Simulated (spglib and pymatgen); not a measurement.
**AlV in Cmmm**

Space group Cmmm (No. 65); a = 3.536 Å, b = 3.912 Å, c = 4.054 Å, α = β = γ = 90.00°

```json
[
 {"atom": "Al", "site": "2a", "symmetry": "mmm", "x": "0.0000", "y": "0.0000", "z": "0.0000"},
 {"atom": "V", "site": "2c", "symmetry": "mmm", "x": "0.0000", "y": "0.5000", "z": "0.5000"}
]
```

**Question.** What layers does a cut along (100) meet, and what is the surface unit cell?

**Answer.** Surface mesh 3.912 Å × 4.054 Å, angle 90.0°, area 15.86 Å². The stacking repeats (up to a lateral shift) every 1.768 Å. Layers (atoms within 0.1 Å grouped), per mesh:

```tsv
layer	height (Å)	atoms	gap to next (Å)
1	0.00	Al V	1.77
```

The structure is the DFT-relaxed one (GGA, GGA+U or r2SCAN) of Materials Project entry mp-1228001. Worked out with spglib and pymatgen to 0.01 Å.
